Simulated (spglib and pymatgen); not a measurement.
Space group I2₁3 (No. 199); a = 9.2191 Å, b = 9.2191 Å, c = 9.2191 Å, α = 90.00°, β = 90.00°, γ = 90.00°

| atom | site | symmetry | x | y | z |
|---|---|---|---|---|---|
| Hg | 12b | 2.. | 0.0000 | 0.2500 | 0.3054 |
| Se | 8a | .3. | 0.2725 | 0.2725 | 0.2725 |
| Cl | 8a | .3. | 0.0143 | 0.0143 | 0.0143 |

In the conventional cell, repeated periodically, the Se atom at (0.2725, 0.2725, 0.2725) of the first cell is removed; no atom relaxes.

Task: Which space group has the crystal after this change?

Result: Trigonal, point group 3 (order 3, from 12), Pearson symbol hR27. Sites in one of the equivalent settings:

Space group R3, hexagonal axes (No. 146); a = b = 13.038 Å, c = 15.968 Å, α = β = 90.00°, γ = 120.00°

```json
[
 {"atom": "Hg", "site": "9b", "symmetry": "1", "x": "0.4351", "y": "0.3149", "z": "0.3149"},
 {"atom": "Hg", "site": "9b", "symmetry": "1", "x": "0.0649", "y": "0.1851", "z": "0.1851"},
 {"atom": "Se", "site": "9b", "symmetry": "1", "x": "0.4850", "y": "0.0150", "z": "0.2425"},
 {"atom": "Cl", "site": "9b", "symmetry": "1", "x": "0.3238", "y": "0.1762", "z": "0.1619"},
 {"atom": "Cl", "site": "3a", "symmetry": "3.", "x": "0.0000", "y": "0.0000", "z": "0.0143"},
 {"atom": "Hg", "site": "9b", "symmetry": "1", "x": "0.1018", "y": "0.6482", "z": "0.1482"},
 {"atom": "Hg", "site": "9b", "symmetry": "1", "x": "0.4815", "y": "0.2131", "z": "0.0185"},
 {"atom": "Se", "site": "9b", "symmetry": "1", "x": "0.1517", "y": "0.3483", "z": "0.0758"},
 {"atom": "Se", "site": "3a", "symmetry": "3.", "x": "0.0000", "y": "0.0000", "z": "0.7725"},
 {"atom": "Cl", "site": "9b", "symmetry": "1", "x": "0.1857", "y": "0.3428", "z": "0.3286"},
 {"atom": "Cl", "site": "3a", "symmetry": "3.", "x": "0.0000", "y": "0.0000", "z": "0.5143"}
]
```

Structure: Materials Project mp-27851, relaxed with DFT. By spglib and pymatgen, symprec 0.01 Å.
